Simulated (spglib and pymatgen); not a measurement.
Film: Ba, Fm-3m (No. 225), a = b = c = 6.4653 Å, α = β = γ = 90.00°.

Substrate: Pt, Fm-3m (No. 225), a = b = c = 3.9432 Å, α = β = γ = 90.00°; face (111).

How well do low-index faces of Ba match Pt (111)? Give a small common cell within about 3 % in length and 1 % in angle.

Several could match; the one computed here: lattice matching after Zur and McGill, cells up to 250 Å², about 3 % in length and 1 % in angle, strain as put on the film; geometry alone, chemistry at the interface ignored.

```
film face  film meshes  substrate meshes  area (Å²)  side 1 (Å)  side 2 (Å)  angle (°)  strain 1 (%)  strain 2 (%)
---------  -----------  ----------------  ---------  ----------  ----------  ---------  ------------  ------------
(001)             none                 –          –           –           –          –             –             –
(110)                8                35      235.6       12.78       19.52       70.9          -1.2          +0.6
(111)                7                19      127.9       12.15       12.15       60.0          +0.5          +0.5
(211)             none                 –          –           –           –          –             –             –
```

Pt: Structure: Materials Project mp-126, relaxed with DFT.

Structure: Materials Project mp-10679, relaxed with DFT. (spglib and pymatgen; tolerance 0.01 Å.)
